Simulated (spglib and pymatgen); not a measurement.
Given:

```
CELL_PARAMETERS angstrom
      3.53658     0.00000     0.00000
      0.00000     3.53658     0.00000
      0.00000     0.00000     7.04670
ATOMIC_POSITIONS crystal
  Ca 0.00000 0.00000 0.75000
  Ca 0.00000 0.00000 0.25000
  Ni 0.50000 0.50000 0.00000
  Ni 0.50000 0.50000 0.50000
  N  0.50000 0.00000 0.50000
  N  0.00000 0.50000 0.00000
```

Task: What is the symmetry of this crystal? Give space group, standard cell and sites.

Result: Tetragonal, point group 4/mmm, Pearson symbol tP6; the primitive cell holds 6 atoms. Sites, in one of the equivalent choices of origin:

Space group P4₂/mmc (No. 131); a = b = 3.5366 Å, c = 7.0467 Å, α = β = γ = 90.00°

| atom | site | symmetry | x | y | z |
|---|---|---|---|---|---|
| Ca | 2e | -4m2 | 0.0000 | 0.0000 | 0.2500 |
| Ni | 2b | mmm. | 0.5000 | 0.5000 | 0.5000 |
| N | 2c | mmm. | 0.0000 | 0.5000 | 0.0000 |

Coordinates from mp-28645 of the Materials Project (computed, not measured). By spglib and pymatgen, symprec 0.01 Å.
